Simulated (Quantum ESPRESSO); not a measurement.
```xyz
10
Lattice="0.0000 5.1789 5.1789 5.1789 0.0000 5.1789 5.1789 5.1789 0.0000" Properties=species:S:1:pos:R:3 pbc="T T T"
Rb     7.7684     7.7684     7.7684
Rb     2.5895     2.5895     2.5895
Na     5.1789     5.1789     5.1789
Ga     0.0000     0.0000     0.0000
Cl     2.3995     5.1789     5.1789
Cl     7.9583     5.1789     5.1789
Cl     5.1789     2.3995     5.1789
Cl     5.1789     7.9583     5.1789
Cl     5.1789     5.1789     2.3995
Cl     5.1789     5.1789     7.9583
```
The geometry is a computed Materials Project entry, not a measured one. It is Rb2NaGaCl6 in Fm-3m; whether this form has been observed was not checked. Stability against distortions was not tested.

A lattice sum over point charges, one formal value an element (Rb +1, Na +1, Ga +3, Cl -1), with no Sternheimer factor, costs far less than a self-consistent run. Taken along the main axis of each site's self-consistent tensor, it gives:

```
site                          V along that axis, point charges (a.u.)
----------------------------  ---------------------------------------
Cl (atoms 5, 6, 7, 8, 9, 10)                                    0.055
```

Q: How do the values of PBE PAW (JTH datasets; density from pw.x of a modified build of Quantum ESPRESSO, gradients reconstructed from it by a script) compare?

A: 
| site | Vzz, PAW (a.u.) | PAW over point charges |
|---|---|---|
| Cl | 1.434 | 26 |
  Cores are frozen. Against all-electron runs on small test molecules, this scheme's |Vzz| missed by −3 to −9 % on Cl.
